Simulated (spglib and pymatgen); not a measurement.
Space group P2₁/c (No. 14); a = 10.1146 Å, b = 4.2306 Å, c = 14.2493 Å, α = γ = 90.00°, β = 124.60°

```json
[
 {"atom": "Ba", "site": "4e", "symmetry": "1", "x": "0.1074", "y": "0.4910", "z": "0.4022"},
 {"atom": "Bi", "site": "4e", "symmetry": "1", "x": "0.6378", "y": "0.4952", "z": "0.1866"},
 {"atom": "Se", "site": "2b", "symmetry": "-1", "x": "0.5000", "y": "0.5000", "z": "0.5000"},
 {"atom": "Se", "site": "4e", "symmetry": "1", "x": "0.2273", "y": "0.4966", "z": "0.1406"},
 {"atom": "O", "site": "4e", "symmetry": "1", "x": "0.1531", "y": "0.9939", "z": "0.3139"}
]
```

### Question
Decompose the zone-centre vibrations into irreducible representations and say which are IR or Raman active.

### Answer
Point group 2/m, 18 atoms in the primitive cell, 54 modes. Γ = 12Ag + 12Bg + 15Au + 15Bu. Acoustic: Au + 2Bu. IR active: 14Au + 13Bu. Raman active: 12Ag + 12Bg. Silent: none. (Labels as in phonopy's character tables, standard setting.)

Coordinates from mp-1104988 of the Materials Project (computed, not measured). (spglib and pymatgen; tolerance 0.01 Å.)
